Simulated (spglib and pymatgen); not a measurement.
Y4In20Ni11 structure problem

Y4In20Ni11: monoclinic, a = 22.6056 Å, b = 4.3429 Å, c = 16.6678 Å, α = 90.00°, β = 123.76°, γ = 90.00°.

Q: Compute d for (2 -1 1) and (2 1 -1) and their interplanar angle.

A: d(2 -1 1) = 3.578 Å, d(2 1 -1) = 4.048 Å, angle between normals 132.8°; both lie in the zone [011].

Q: Give the spacings of the planes (3 -1 3) and (0 3 -2) and the angle between them.

A: d(3 -1 3) = 2.471 Å, d(0 3 -2) = 1.417 Å, angle between normals 135.3°; both lie in the zone [-7 6 9].

Q: Compute d for (3 -1 3) and (012) and their interplanar angle.

A: d(3 -1 3) = 2.471 Å, d(012) = 3.680 Å, angle between normals 94.7°; both lie in the zone [-5 -6 3].

Structure: Materials Project mp-1179384, relaxed with DFT. (spglib and pymatgen; tolerance 0.01 Å.)
